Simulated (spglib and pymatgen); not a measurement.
Film: Sr(Cu2Sn)2, I4/mcm (No. 140), a = b = 8.2100 Å, c = 7.8339 Å, α = β = γ = 90.00°.

Substrate: TiO2, P4₂/mnm (No. 136), a = b = 4.5998 Å, c = 2.9592 Å, α = β = γ = 90.00°; face (110).

**Question.** Find a small coincidence cell for low-index faces of Sr(Cu2Sn)2 on TiO2 (110), and its misfit.

**Answer.** This is not unique; one that fits is lattice matching after Zur and McGill, cells up to 250 Å², about 3 % in length and 1 % in angle, strain as put on the film; geometry alone, chemistry at the interface ignored.

```
film face  film meshes  substrate meshes  area (Å²)  side 1 (Å)  side 2 (Å)  angle (°)  strain 1 (%)  strain 2 (%)
---------  -----------  ----------------  ---------  ----------  ----------  ---------  ------------  ------------
(001)             none                 –          –           –           –          –             –             –
(100)             none                 –          –           –           –          –             –             –
(110)                5                12      231.0        7.15       32.33       89.3          +2.0          -0.5
(101)                4                10      192.5        7.15       27.01       85.7          +2.0          +1.3
```

TiO2: Coordinates from mp-2657 of the Materials Project (computed, not measured).

The structure is the DFT-relaxed one (GGA, GGA+U or r2SCAN) of Materials Project entry mp-1104488. (spglib and pymatgen; tolerance 0.01 Å.)
